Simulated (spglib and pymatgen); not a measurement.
# Ti$_{2}$Sb: a form to analyse

Space group I4/mmm (No. 139); a = 3.9207 Å, b = 3.9207 Å, c = 14.7365 Å, α = 90.00°, β = 90.00°, γ = 90.00°

```tsv
atom	site	symmetry	x	y	z
Ti	4e	4mm	0.0000	0.0000	0.1710
Ti	4c	mmm.	0.0000	0.5000	0.0000
Sb	4e	4mm	0.0000	0.0000	0.3597
```

**Question.** Compute the powder pattern for neutron radiation (λ = 1.5401 Å).

**Answer.** Simulated powder pattern, neutron, λ = 1.5401 Å (kinematic, ideal powder, no thermal factors, coherent scattering alone; the 30 strongest lines at most, above 1 %, up to 2θ = 90°):

```tsv
2θ (°)	d (Å)	I/Imax (%)	hkl
12.00	7.368	14	(002)
23.45	3.789	58	(101)
24.13	3.684	27	(004)
29.11	3.064	100	(103)
32.25	2.772	18	(110)
34.53	2.595	19	(112)
36.54	2.456	3.4	(006)
47.97	1.894	4.0	(202)
49.06	1.855	25	(107)
49.53	1.838	5.3	(116)
52.50	1.741	27	(211)
52.84	1.731	26	(204)
55.59	1.651	64	(213)
60.25	1.534	38	(118)
60.34	1.532	5.8	(206)
61.28	1.511	5.7	(109)
63.01	1.474	4.8	(0 0 10)
69.72	1.347	29	(217)
70.01	1.342	2.7	(208)
72.53	1.302	8.4	(301)
72.82	1.297	16	(224)
75.14	1.263	21	(303)
76.79	1.240	9.1	(310)
77.67	1.228	5.8	(0 0 12)
78.07	1.223	10	(312)
79.27	1.207	4.0	(226)
80.10	1.197	8.0	(219)
81.65	1.178	14	(2 0 10)
87.82	1.110	11	(307)
88.17	1.107	4.8	(316)
```

Coordinates from mp-1206780 of the Materials Project (computed, not measured). By spglib and pymatgen, symprec 0.01 Å.
